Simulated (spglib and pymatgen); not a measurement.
# Tl2CoF4 in I4/mmm

Space group I4/mmm (No. 139); a = b = 4.1879 Å, c = 14.0496 Å, α = β = γ = 90.00°

```json
[
 {"atom": "Tl", "site": "4e", "symmetry": "4mm", "x": "0.0000", "y": "0.0000", "z": "0.3527"},
 {"atom": "Co", "site": "2a", "symmetry": "4/mmm", "x": "0.0000", "y": "0.0000", "z": "0.0000"},
 {"atom": "F", "site": "4e", "symmetry": "4mm", "x": "0.0000", "y": "0.0000", "z": "0.1431"},
 {"atom": "F", "site": "4c", "symmetry": "mmm.", "x": "0.0000", "y": "0.5000", "z": "0.0000"}
]
```

The cell is strained by -2 % along [100]; perpendicular directions and fractional coordinates are kept.

Problem. Which space group has the crystal after this change?

Solution. Orthorhombic, point group mmm (order 8, from 16), Pearson symbol oI14. Sites in one of the equivalent settings:

Space group Immm (No. 71); a = 4.1041 Å, b = 4.1879 Å, c = 14.0496 Å, α = 90.00°, β = 90.00°, γ = 90.00°

```json
[
 {"atom": "Tl", "site": "4i", "symmetry": "mm2", "x": "0.0000", "y": "0.0000", "z": "0.3527"},
 {"atom": "Co", "site": "2a", "symmetry": "mmm", "x": "0.0000", "y": "0.0000", "z": "0.0000"},
 {"atom": "F", "site": "4i", "symmetry": "mm2", "x": "0.0000", "y": "0.0000", "z": "0.1431"},
 {"atom": "F", "site": "2d", "symmetry": "mmm", "x": "0.0000", "y": "0.5000", "z": "0.0000"},
 {"atom": "F", "site": "2b", "symmetry": "mmm", "x": "0.5000", "y": "0.0000", "z": "0.0000"}
]
```

The structure is the DFT-relaxed one (GGA, GGA+U or r2SCAN) of Materials Project entry mp-1206757. Analysis: spglib and pymatgen, 0.01 Å.
